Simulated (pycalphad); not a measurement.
All values are pycalphad results on the COST 507 light-alloy database (1999) (1 atm), not direct measurements. The database dates from 1999; later assessments differ in places, in temperatures and in the compounds included. Amounts are mole fractions of atoms. Kinetics are ignored, which matters at the lower temperatures.

Question: Give the equilibrium state of W-7.686Ti (wt.%) at 3077 °C.

Answer: liquid, fraction 0.797, with 9.5 Ti wt.%; bcc, fraction 0.203, with 1.7 Ti wt.%.

Question: Give the equilibrium state of W-7.686Ti (wt.%) at 377 °C.

Answer: bcc, fraction 0.924, with 5.4 Ti wt.%; hcp, fraction 0.076, with 99.97 Ti wt.%.
